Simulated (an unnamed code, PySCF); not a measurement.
C2H2, SMILES `[C]=C` (excited triplet) (charge 0, multiplicity 3). This triplet is an excited state, 2.06 eV above the relaxed singlet at the level B3LYP-D3(BJ)/def2-TZVP (PySCF).

The numbers are results of r2SCAN/cc-pVTZ // B3LYP-D3(BJ)/def2-TZVP (unnamed code), not measurements.

Input for the unnamed code:
```yaml
crystal:
  periodic: [false, false, false]
  atoms:
    - { symbol: C, position_ang: [1.25351, -0.168494, -0.016525] }
    - { symbol: C, position_ang: [-0.043726, 0.005877, 0.000567] }
    - { symbol: H, position_ang: [-0.480418, 1.005709, 0.024485] }
    - { symbol: H, position_ang: [-0.729367, -0.843093, -0.008527] }
basis:
  gaussian: { orbitals: cc-pVTZ }
hamiltonian:
  xc: r2scan
magnetization:
  spin_polarized: true
  initial_magnetization: 2
```

Output:

```
Functional definition: r2SCAN
448 factors; their error is unknown
mean field evaluation 1: about -2095.0004 eV, gradient 3.3e1 eV
mean field evaluation 2: about -2087.0873 eV, gradient 4.7e1 eV
mean field evaluation 4: about -2099.9992 eV, gradient 2.5e0 eV
mean field evaluation 8: about -2100.0551 eV, gradient 1.4e-1 eV
mean field evaluation 16: about -2100.0466 eV, gradient 6.9e-5 eV
mean field -2100.04657919 eV, -77.1752883226 hartree, gradient 6.9e-5 eV, S^2 2.070244; 2 other end points of the search recorded, 0 dependent functions left out
reference -2100.04658783 eV, -77.1752886399 hartree; 8, 6 occupied and 80, 82 virtual orbitals, 448 factors
Total energy: -2100.04658783 eV, -77.1752886399 hartree
```
